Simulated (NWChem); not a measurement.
```tsv
	SMILES	formula	geometry optimised at
A	C(C)([SiH2]F)=O	C2H5FOSi	B3LYP/6-31G* (spherical d)
B	C(C[SiH2]F)=O	C2H5FOSi	B3LYP/6-31G* (spherical d)
C	O=CB(F)CO	C2H4BFO2	B3LYP/6-31G* (spherical d)
D	C=C[SiH](O)F	C2H5FOSi	B3LYP/6-31G* (spherical d)
```

Problem. Rank by dipole moment, lowest first, as NWChem gives it at r2SCAN/def2-TZVP. Flexible species stand in one conformer each, which need not be the lowest.

Solution. C (1.17 D), A (1.44 D), D (2.24 D), B (2.50 D)
